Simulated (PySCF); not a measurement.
Gas-phase reaction: 2 (HBO2)3 ⇌ 2 B2O2 + O2 + 2 B(OH)3

Method: PySCF energies plus ideal-gas RRHO corrections (1 bar). S°(298 K) at PBE0/def2-TZVP differs from the NASA 1993 table for (HBO2)3 (+10 J/mol/K); whether the harmonic model or the table's entry is off was not settled. † marks an energy on the PBE0/def2-TZVP geometry and frequencies; other levels use their own. MP2 freezes the core. 6-31G* has spherical d functions here. Open shells (unrestricted): O2 (multiplicity 3); the rest are closed-shell singlets. B3LYP is the form with VWN-RPA correlation. MP2 isn't extrapolated to the basis-set limit; its ΔH°(298 K) is 1538.2 kJ in def2-SVP and 1565.7 kJ in def2-TZVPP. The harmonic model lacks anharmonicity and excited electronic states, which grow with temperature; levels with a mode under 35 cm⁻¹ are left out. Internal rotation in (HBO2)3, B(OH)3 is treated as a harmonic vibration of one conformer, which makes the entropy rough.

```json
[
 {"level": "B3LYP/6-31G*", "ΔE electronic, kJ": "1571", "ΔH°(298 K), kJ": "1538", "ΔS°(298 K), J/K": "525", "ΔG°(2000 K), kJ": "506"},
 {"level": "B3LYP/def2-TZVP†", "ΔE electronic, kJ": "1522", "ΔH°(298 K), kJ": "1489", "ΔS°(298 K), J/K": "525", "ΔG°(2000 K), kJ": "457"},
 {"level": "HF/6-31G*", "ΔE electronic, kJ": "1648", "ΔH°(298 K), kJ": "1615", "ΔS°(298 K), J/K": "526", "ΔG°(2000 K), kJ": "578"},
 {"level": "HF/def2-TZVP†", "ΔE electronic, kJ": "1639", "ΔH°(298 K), kJ": "1606", "ΔS°(298 K), J/K": "525", "ΔG°(2000 K), kJ": "574"},
 {"level": "MP2/def2-SVP†", "ΔE electronic, kJ": "1571", "ΔH°(298 K), kJ": "1538", "ΔS°(298 K), J/K": "525", "ΔG°(2000 K), kJ": "506"},
 {"level": "MP2/def2-TZVPP†", "ΔE electronic, kJ": "1599", "ΔH°(298 K), kJ": "1566", "ΔS°(298 K), J/K": "525", "ΔG°(2000 K), kJ": "534"},
 {"level": "PBE/def2-TZVP†", "ΔE electronic, kJ": "1491", "ΔH°(298 K), kJ": "1458", "ΔS°(298 K), J/K": "525", "ΔG°(2000 K), kJ": "426"},
 {"level": "PBE0/def2-SVP†", "ΔE electronic, kJ": "1668", "ΔH°(298 K), kJ": "1635", "ΔS°(298 K), J/K": "525", "ΔG°(2000 K), kJ": "602"},
 {"level": "LDA/def2-TZVP†", "ΔE electronic, kJ": "1770", "ΔH°(298 K), kJ": "1737", "ΔS°(298 K), J/K": "525", "ΔG°(2000 K), kJ": "705"},
 {"level": "ωB97X-V/def2-TZVP†", "ΔE electronic, kJ": "1610", "ΔH°(298 K), kJ": "1578", "ΔS°(298 K), J/K": "525", "ΔG°(2000 K), kJ": "545"}
]
```
ΔH° is lowest at PBE/def2-TZVP† and highest at LDA/def2-TZVP†. No reference value is set beside these.
